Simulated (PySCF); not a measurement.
A structure optimised at ωB97X-D3(BJ)/def2-SVP, used in a PySCF frequency run:

```
O
C 1 1.3981
H 2 1.1044 1 110.43
H 2 1.1045 3 107.55 1 -120.59
H 2 1.1071 3 107.83 4 -116.05
Al 1 1.6992 2 137.59 3 120.71
H 6 1.5863 1 119.11 2 -0.03
As 6 2.4004 7 124.37 1 176.95
H 8 1.5193 6 91.31 7 136.48
H 8 1.5213 9 93.63 6 91.47
```

Q: Write its SMILES and formula.

A: C[O][AlH][AsH2], CH6AlAsO

Q: What are its rotational constants (standard atomic weights)?

A: 14.936, 1.1541, 1.0886 GHz
